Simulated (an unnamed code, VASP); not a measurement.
# Cross-check of TiAlPd (TiAlPd in the AlB2 type) between VASP and the unnamed code, part 2 of 2

One calculation is typed for both programs; each brings its own data sets. How far apart do they land? The cell is generated by rule, not measured, and may not be a known phase. The cell is taken from a series of runs on this material, whose earlier steps may have relaxed, scaled, displaced or heated it; both programs get it as it stands.

VASP 6.6.1 and the unnamed code.

So far: The starting structure; the unnamed code: relaxation of cell and atoms, PBEsol, pair 1; VASP: relaxation of cell and atoms, PBEsol, pair 1; Side by side.

**5. VASP: relaxation of cell and atoms, PBEsol, pair 2**

Level of this step: PBEsol; plane waves and PAW (Ti_sv, Al, Pd); invented cell (VASP).

The relaxed volume is the usual yardstick between codes: in a stiff, nearly cubic crystal its relative difference is about their pressure difference at one cell divided by the bulk modulus.

INCAR

```
SYSTEM = TiAlPd
PREC = Accurate
ENCUT = 500
EDIFF = 1E-07
NELM = 120
ISMEAR = 1
SIGMA = 0.2
LREAL = .FALSE.
ALGO = Normal
GGA = PS
NBANDS = 18
LASPH = .TRUE.
LORBIT = 11
LWAVE = .FALSE.
LCHARG = .FALSE.
ISIF = 3
IBRION = 2
NSW = 80
EDIFFG = -0.005
GGA_COMPAT = .FALSE.
NELMIN = 4
KPAR = 2
```

POSCAR

```
TiAlPd
1.0
    4.3446660000      0.0000000000      0.0000000000
   -2.1723330000      3.7625910000      0.0000000000
    0.0000000000      0.0000000000      2.7762750000
Ti Al Pd
1 1 1
Direct
    0.0000000000      0.0000000000      0.0000000000
    0.3333333333      0.6666666667      0.5000001801
    0.6666666667      0.3333333333      0.5000001801
```

KPOINTS

```
Automatic mesh
0
Gamma
9 9 9
0 0 0
```

Potentials, in the order of the species: Ti_sv, Al and Pd (PBE family, release 64).

Started as:

```bash
$ mpirun -np 2 vasp_std
```

Numbers of over 12 decimals in the logs are rounded to 6 here.

Log:

```text
[banner, memory and clock lines left out]
running    2 mpi-ranks, on    1 nodes
[...]
[... a notice as in an earlier step ...]

 LDA part: xc-table for (Slater+PW92), standard interpolation
 POSCAR, INCAR and KPOINTS ok, starting setup
[...]
entering main loop
       N       E                     dE             d eps       ncg     rms          rms(c)
DAV:   1     0.184707503844E+03    0.18471E+03   -0.11839E+04  2160   0.139E+03
DAV:   2    -0.113393909097E+02   -0.19605E+03   -0.19169E+03  2198   0.365E+02
DAV:   3    -0.226775833261E+02   -0.11338E+02   -0.11147E+02  3326   0.843E+01
DAV:   4    -0.229563675995E+02   -0.27878E+00   -0.27799E+00  2592   0.120E+01
[...]
DAV:  14    -0.202026265386E+02    0.82132E-06   -0.14097E-06  2512   0.978E-03    0.442E-03
DAV:  15    -0.202026268830E+02   -0.34439E-06   -0.12743E-07  1902   0.333E-03    0.704E-04
DAV:  16    -0.202026268747E+02    0.83355E-08   -0.11498E-08  1158   0.921E-04
   1 F= -.20202627E+02 E0= -.20203423E+02  d E =-.202026E+02
[...]
N       E                     dE             d eps       ncg     rms          rms(c)
DAV:   1    -0.202028130955E+02   -0.18621E-03   -0.66799E-03  2244   0.900E-01    0.812E-02
DAV:   2    -0.202027054704E+02    0.10763E-03   -0.35733E-04  2274   0.158E-01    0.468E-02
DAV:   3    -0.202026849856E+02    0.20485E-04   -0.28511E-04  2720   0.137E-01    0.367E-02
DAV:   4    -0.202026584447E+02    0.26541E-04   -0.96938E-05  2620   0.810E-02    0.518E-03
DAV:   5    -0.202026581926E+02    0.25213E-06   -0.29420E-06  2302   0.147E-02    0.301E-03
DAV:   6    -0.202026581004E+02    0.92142E-07   -0.20499E-07  2172   0.422E-03
   2 F= -.20202658E+02 E0= -.20203454E+02  d E =-.312257E-04
 trial-energy change:   -0.000031  1 .order   -0.000032   -0.000053   -0.000010
 step:   1.2436(harm=  1.2265)  dis= 0.00000  next Energy=   -20.202659 (dE=-0.324E-04)
 reached required accuracy - stopping structural energy minimisation
```

Hardware: 2 MPI ranks of Intel Xeon Platinum 8488C (Sapphire Rapids), shared host.

OUTCAR, selected parts (step 5):

```text
  Total        0.0029320      0.0029320      0.0143571     -0.0000000     -0.0000000      0.0000000
  in kB        0.1034889      0.1034889      0.5067450     -0.0000000     -0.0000000      0.0000000
  external PRESSURE =       0.2379076 kB  Pullay stress =       0.0000000 kB

 POSITION                                       TOTAL-FORCE (eV/Angst)
 -----------------------------------------------------------------------------------
      2.17165      3.76142      0.00000        -0.000000     -0.000000      0.000000
     -0.00000      2.50761      1.38927         0.000000      0.000000      0.000000
      2.17165      1.25381      1.38927         0.000000      0.000000      0.000000
 -----------------------------------------------------------------------------------
    total drift:                               -0.000000      0.000000     -0.000106

  FREE ENERGIE OF THE ION-ELECTRON SYSTEM (eV)
  ---------------------------------------------------
  free  energy   TOTEN  =       -20.2026581004 eV

  energy  without entropy=      -20.2050451989  energy(sigma->0) =      -20.20345380

[... 1 part as in an earlier step ...]

[... 3 further parts left out ...]
[key lines of the parts left out:]
E-fermi :   9.4467
```

**6. The unnamed code: relaxation of cell and atoms, PBEsol, pair 2**

The same cell, functional, mesh and smearing now go to the unnamed code, which takes its cutoff from its data sets.

The cell is taken from a series of runs on this material, whose earlier steps may have relaxed, scaled, displaced or heated it; both programs get it as it stands.

input.yaml

```yaml
crystal:
  lattice:
    - [4.3446663805, 0.0, 0.0]
    - [-2.1723331903, 3.7625914565, 0.0]
    - [0.0, 0.0, 2.7762751786]
  atoms:
    - { symbol: Ti, position: [0.0, 0.0, 0.0] }
    - { symbol: Al, position: [0.3333333333, 0.6666666667, 0.5] }
    - { symbol: Pd, position: [0.6666666667, 0.3333333333, 0.5] }
kpoints:
  mp_grid: { grid: [9, 9, 9] }
hamiltonian:
  xc: pbesol
  pseudopotentials: { kind: paw, paw: { folder: soft_1 }, xc_functional: pbe }
scf:
  occupations: { method: methfessel_paxton, width: 0.2 }
output:
  forces: true
  stress: true
  eigenvalues: true
relax:
  adjacent_minimum: "off"
  f_tol: 0.001
  max_steps: 60
  cell: { stress_tol: 0.01 }
```

Started as:

```bash
$ dft run input.yaml --threads 4 --pin off --max-ram 12288MiB --backend cpu --events-out ev --progress --plain --runs-dir out
```

Log:

```text
[...]
Crystal: 3 atoms, lattice volume = 45.384 Å³
Basis set: ecut = 420 eV, 915 PW (Γ), exchange–correlation on 60×60×40 points (8 copies of the dense FFT grid, shifted against one another)
Bands: 21, of which v1, the nominal top of the filled ones, is band 17 counted from 1 (16 counted from 0)
Symmetry: 12 space group operations
[...]
k-points: 60 of 729 (time reversal used)
[...]
--- Relaxed structure (3 steps of the walk, 3 accepted, 1 SCFs on fresh bases) ---
[...]
cell:  # Å, volume = 45.3842 Å³
    - [4.341951, 2.8849592493292867e-11, 0.0]
    - [-2.170975, 3.760240, 0.0]
    - [0.0, 0.0, 2.779740]
  atoms:
    - { symbol: Ti, position: [0, 0, 0.0] }
    - { symbol: Al, position: [0.333333, 0.666667, 0.5] }
    - { symbol: Pd, position: [0.666667, 0.333333, 0.5] }
[key lines of the parts left out:]
SCF converged after 5 iterations
Free energy (F): -9906.971399 eV
Fermi energy:    14.499385 eV
P = ⅓ Tr σ = 0.0050 GPa (0.050 kbar)
```

The job ended after 8.7 s (4 threads of Arm Neoverse V1, shared host; peak memory 0.43 GiB).

**7. Comparison**

What differs besides the data sets and the points named for the pairs above, as far as they apply: the data sets hold 33 valence electrons in the unnamed code (on its PAW soft_1 files) and 25 in VASP. Total energies have different zeros and are not compared.

The two programs side by side:

```
                                         quantity  unnamed  VASP  difference
                                      volume (Å³)   45.38  45.39     -0.02 %
edge a after relaxation, in the typed setting (Å)   4.342  4.343     -0.03 %
edge c after relaxation, in the typed setting (Å)   2.780  2.779     +0.04 %
```

**8. The unnamed code: zone-centre phonons, PBEsol**

Second derivatives magnify differences that forces hide, and they need a tight electronic threshold.

The cell is taken from a series of runs on this material, whose earlier steps may have relaxed, scaled, displaced or heated it; both programs get it as it stands.

input.yaml

```yaml
crystal:
  lattice:
    - [4.3419509678, 0.0, 0.0]
    - [-2.1709754839, 3.7602398401, 0.0]
    - [0.0, 0.0, 2.7797403822]
  atoms:
    - { symbol: Ti, position: [0.0, 0.0, 0.0] }
    - { symbol: Al, position: [0.3333333333, 0.6666666667, 0.5] }
    - { symbol: Pd, position: [0.6666666667, 0.3333333333, 0.5] }
kpoints:
  mp_grid: { grid: [4, 4, 6] }
hamiltonian:
  xc: pbesol
  pseudopotentials: { kind: paw, paw: { folder: soft_1 }, xc_functional: pbe }
scf:
  occupations: { method: methfessel_paxton, width: 0.2 }
output:
  eigenvalues: true
phonons:
  method: dfpt
  qmesh: [2, 2, 2]
  temperatures: { t_max: 1000, t_step: 50 }
  qpath:
    path:
      - [[0.0, 0.0, 0.0], [0.5, 0.0, 0.0], [0.33333333, 0.33333333, 0.0], [0.0, 0.0, 0.0], [0.0, 0.0, 0.5], [0.5, 0.0, 0.5], [0.33333333, 0.33333333, 0.5], [0.0, 0.0, 0.5]]
      - [[0.5, 0.0, 0.5], [0.5, 0.0, 0.0]]
      - [[0.33333333, 0.33333333, 0.5], [0.33333333, 0.33333333, 0.0]]
    npoints: 10
```

Log:

```text
[...]
Crystal: 3 atoms, lattice volume = 45.384 Å³
Basis set: ecut = 420 eV, 915 PW (Γ), exchange–correlation on 60×60×40 points (8 copies of the dense FFT grid, shifted against one another)
Bands: 21, of which v1, the nominal top of the filled ones, is band 17 counted from 1 (16 counted from 0)
Symmetry: 12 space group operations
k-points: 16 of 96 (time reversal used)
[...]
largest difference from the sums on the solved wave vectors: F 5.52e-2 eV, S 8.75e-5 and C_V 3.23e-5 eV/K
  zero-point energy: 0.112324 eV/cell   skipped modes (ω ≤ 0): 3   left out of the sums: 5.92e-5 of the cell's modes: C_V's classical limit lies that fraction below 3 k_B per atom; for a crystal, a wire or a layer, F and S can be off by more, and a phonons.interpolated_qmesh denser along its periods is the remedy for the sampling
[key lines of the parts left out:]
SCF converged after 13 iterations
Free energy (F): -9906.953820 eV
Fermi energy:    14.439765 eV
```

Run time: 29 s. Hardware: 4 threads of Arm Neoverse V1, shared host; peak memory 0.49 GiB.

**9. VASP: zone-centre phonons, PBEsol**

The same cell, functional, mesh and smearing now go to VASP, with its own data sets.

INCAR

```
SYSTEM = TiAlPd
PREC = Accurate
ENCUT = 500
EDIFF = 1E-08
NELM = 120
ISMEAR = 1
SIGMA = 0.2
LREAL = .FALSE.
ALGO = Normal
GGA = PS
NBANDS = 18
LASPH = .TRUE.
LORBIT = 11
LWAVE = .FALSE.
LCHARG = .FALSE.
ISIF = 2
IBRION = 8
GGA_COMPAT = .FALSE.
KPAR = 2
```

POSCAR

```
TiAlPd
1.0
    4.3419509678      0.0000000000      0.0000000000
   -2.1709754839      3.7602398401      0.0000000000
    0.0000000000      0.0000000000      2.7797403822
Ti Al Pd
1 1 1
Direct
    0.0000000000      0.0000000000      0.0000000000
    0.3333333333      0.6666666667      0.5000000000
    0.6666666667      0.3333333333      0.5000000000
```

KPOINTS

```
Automatic mesh
0
Gamma
4 4 6
0 0 0
```

Started as:

```bash
$ mpirun -np 2 vasp_std
```

Log:

```text
[... set-up lines as in an earlier step ...]
 entering main loop
       N       E                     dE             d eps       ncg     rms          rms(c)
DAV:   1     0.186750695529E+03    0.18675E+03   -0.11644E+04   576   0.140E+03
DAV:   2    -0.116579620142E+02   -0.19841E+03   -0.19432E+03   604   0.367E+02
DAV:   3    -0.227571269061E+02   -0.11099E+02   -0.10905E+02   886   0.854E+01
DAV:   4    -0.229814730440E+02   -0.22435E+00   -0.22406E+00   706   0.114E+01
[...]
DAV:  15    -0.201849015374E+02   -0.26711E-06   -0.15151E-07   636   0.362E-03    0.585E-04
DAV:  16    -0.201849014979E+02    0.39478E-07   -0.71840E-09   390   0.757E-04    0.137E-04
DAV:  17    -0.201849015036E+02   -0.57303E-08   -0.21380E-09   306   0.379E-04
   1 F= -.20184902E+02 E0= -.20185939E+02  d E =0.311374E-02
 Linear response reoptimize wavefunctions to high precision
DAV:   1    -0.201849015019E+02    0.17185E-08   -0.62087E-10   322   0.188E-04
DAV:   2    -0.201849015019E+02    0.95497E-11   -0.20695E-10   306   0.103E-04
 Linear response DOF=           6
 Linear response progress:
[...]
RMM:  13    -0.262245604716E+00    0.72706E-07    0.77353E-08  3676   0.112E-04    0.565E-06
RMM:  14    -0.262245680256E+00   -0.75539E-07   -0.86211E-08  3477   0.576E-05    0.439E-06
RMM:  15    -0.262245676483E+00    0.37727E-08    0.17226E-08  3671   0.318E-05    0.236E-06
 first order change of Fermi-energy   0.29160E-03
 force on displaced ion       3 direction 1 :  -9.490   0.002   0.000
 Linear response progress:
  Degree of freedom:   6/  6
       N       E                     dE             d eps       ncg     rms          rms(c)
RMM:   1    -0.241975525203E+00   -0.24198E+00   -0.24038E-01  1274   0.291E+00
RMM:   2    -0.241679032508E+00    0.29649E-03   -0.18281E-02  1285   0.702E-01    0.128E-01
RMM:   3    -0.241044222990E+00    0.63481E-03   -0.11111E-03  1226   0.190E-01    0.771E-02
RMM:   4    -0.240735638254E+00    0.30858E-03   -0.10523E-03  1221   0.161E-01    0.207E-02
[...]
RMM:  13    -0.240604669532E+00   -0.38773E-07   -0.89710E-09  1552   0.660E-05    0.271E-06
RMM:  14    -0.240604690588E+00   -0.21056E-07    0.11304E-10  1609   0.334E-05    0.133E-06
RMM:  15    -0.240604689097E+00    0.14912E-08   -0.11121E-08  1557   0.170E-05    0.505E-07
 first order change of Fermi-energy  -0.66536E-03
 force on displaced ion       3 direction 3 :  -0.000  -0.000  -1.652
 Linear response finished
```

From OUTCAR (step 9):

```text
  Total       -0.0079447     -0.0079447     -0.1530225      0.0000000     -0.0000000      0.0000000
  in kB       -0.2804680     -0.2804680     -5.4020825      0.0000000     -0.0000000      0.0000000
  external PRESSURE =      -1.9876729 kB  Pullay stress =       0.0000000 kB

 POSITION                                       TOTAL-FORCE (eV/Angst)
 -----------------------------------------------------------------------------------
      0.00000      0.00000      0.00000        -0.000000      0.000000      0.000000
     -0.00000      2.50683      1.38987        -0.000000      0.000000      0.000000
      2.17098      1.25341      1.38987         0.000000      0.000000      0.000000
 -----------------------------------------------------------------------------------
    total drift:                               -0.000000      0.000000      0.000000

[... 2 further parts left out ...]
```

Energies printed during the response cycles are not total energies of the cell. The k-mesh is coarse for a metal.

**10. Side by side**

What differs besides the data sets and the points named for the pairs above, as far as they apply: VASP's run holds the zone centre alone; the data sets hold 33 valence electrons in the unnamed code (on its PAW soft_1 files) and 25 in VASP. Total energies have different zeros and are not compared.

Both answers:

```
                  quantity  unnamed  VASP  difference
     optical mode 1 (cm⁻¹)    84.4   83.9     +0.61 %
optical mode 2 to 3 (cm⁻¹)   219.8  220.1     -0.12 %
     optical mode 4 (cm⁻¹)   237.8  237.9     -0.03 %
optical mode 5 to 6 (cm⁻¹)   339.4  340.6     -0.36 %
```

Modes are paired by rising frequency, not by their patterns, so a pair may set unlike modes beside each other; they are those without the splitting of longitudinal modes.

**11. Outcome**

| Item | Value |
| --- | --- |
| difference in volume (relaxation of cell and atoms, PBEsol, pair 1) | -0.041 % |
| difference in edge c after relaxation, in the typed setting (relaxation of cell and atoms, PBEsol, pair 2) | 0.043 % |
| r.m.s. difference of the optical zone-centre modes, each program's sorted by frequency (zone-centre phonons, PBEsol) | 0.75 cm⁻¹ |
| difference in optical mode 1 (zone-centre phonons, PBEsol) | +0.6 % |

What this shows: The difference in edge c after relaxation, in the typed setting is 0.043 % (relaxation of cell and atoms, PBEsol, pair 2), within the 1.2 % picked in this series as the mark of a large difference, as far as the stopping tolerances let one tell. The data sets hold unlike numbers of valence electrons (33 in the unnamed code and 25 in VASP), so part of the differences may come from the potentials. Among the rows given in per cent, the largest difference of the zone-centre phonons, PBEsol pair is in optical mode 1, +0.6 %. 1 further pair of this series is not shown here. Such differences can come from data sets, numerical settings and the points named under the comparisons, not from the functional's error against experiment.

[Lines on the potential files, build, host, timing and source positions are cut from VASP's logs without a mark.]

[Logs are printed without paths, hosts, clocks, repeated set-up lines and the standing remarks that a program may print on its own settings, such as how far it seeks lower states.]

[Hosts, paths, dates, database ids (printed as entryN), source tags and the programs' standing remarks are cut or masked in the printed files.]

[VASP runs that did not converge can be left out without a line of their own.]
